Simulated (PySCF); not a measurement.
Gas-phase reaction: InBr3 + 2 H = InBr + 2 HBr

Energies from PySCF, thermal terms from the rigid-rotor harmonic-oscillator model, ideal gas at 1 bar. † marks an energy on the PBE0/def2-TZVP geometry and frequencies. Open shells (unrestricted): H (multiplicity 2); the rest are closed-shell singlets. B3LYP is the form with VWN-RPA correlation. In: scalar-relativistic def2 core potential, no spin-orbit coupling. Br: all electrons, no relativistic terms.

HF/def2-TZVP† gives ΔH°(298 K) = -171 kJ.

Problem. What do B3LYP/def2-TZVP†, BLYP/def2-TZVP†, PBE0/def2-SVP† give?

Solution. B3LYP/def2-TZVP†: -319 kJ; BLYP/def2-TZVP†: -333 kJ; PBE0/def2-SVP†: -274 kJ. For scale, ΔH°(298 K) is -171 kJ at this level, -273 kJ at ωB97M-V/def2-TZVP†, and runs from -402 to -171 kJ over the 18 levels computed.
